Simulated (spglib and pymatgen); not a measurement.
**ScTe in P6₃/mmc**

Space group P6₃/mmc (No. 194); a = 4.1424 Å, b = 4.1424 Å, c = 13.7389 Å, α = 90.00°, β = 90.00°, γ = 120.00°

```csv
atom,site,symmetry,x,y,z
Sc,4f,3m.,0.6667,0.3333,0.1191
Te,2c,-6m2,0.3333,0.6667,0.2500
Te,2a,-3m.,0.0000,0.0000,0.0000
```

Q: How many optical modes are there at Γ, of which symmetry, and which show in IR and Raman spectra?

A: Point group 6/mmm, 8 atoms in the primitive cell, 24 modes. Γ = A1g + 2B1g + E1g + 2E2g + 3A2u + 2B2u + 3E1u + 2E2u. Acoustic: A2u + E1u. IR active: 2A2u + 2E1u. Raman active: A1g + E1g + 2E2g. Silent: 2B1g + 2B2u + 2E2u. (Labels as in phonopy's character tables, standard setting.)

Structure: Materials Project mp-1079832, relaxed with DFT. (spglib and pymatgen; tolerance 0.01 Å.)
